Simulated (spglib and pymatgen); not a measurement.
Space group P-62m (No. 189); a = b = 6.396 Å, c = 3.850 Å, α = β = 90.00°, γ = 120.00°

```tsv
atom	site	symmetry	x	y	z
Zr	3g	m2m	0.5833	0.5833	0.5000
P	2c	-6..	0.3333	0.6667	0.0000
P	1b	-62m	0.0000	0.0000	0.5000
Os	3f	m2m	0.2465	0.2465	0.0000
```

**Question.** Do the factor-group analysis of the Γ-point phonons.

**Answer.** Point group -6m2, 9 atoms in the primitive cell, 27 modes. Γ = 2A1' + 2A2' + 7E' + A1'' + 4A2'' + 2E''. Acoustic: E' + A2''. IR active: 6E' + 3A2''. Raman active: 2A1' + 6E' + 2E''. Silent: 2A2' + A1''. (Labels as in phonopy's character tables, standard setting.)

**Question.** Can this crystal be polar, piezoelectric or chiral, and how many independent tensor components has it?

**Answer.** 
```
Item                                                                                    Value
------------------------  -------------------------------------------------------------------
Point group                                                                              -6m2
Centre of inversion                                                                        no
Chiral (Sohncke) group                                                                     no
Spontaneous polarisation                                                            forbidden
Dielectric tensor                                       2 independent; non-zero ε11, ε22, ε33
Piezoelectric tensor                                    1 independent; non-zero d11, d12, d26
Elastic tensor            5 independent; non-zero C11, C12, C13, C22, C23, C33, C44, C55, C66
```

(Cartesian frame: a along x, b in the xy plane; Voigt indices.)

The structure is the DFT-relaxed one (GGA, GGA+U or r2SCAN) of Materials Project entry mp-1095207. Worked out with spglib and pymatgen to 0.01 Å.
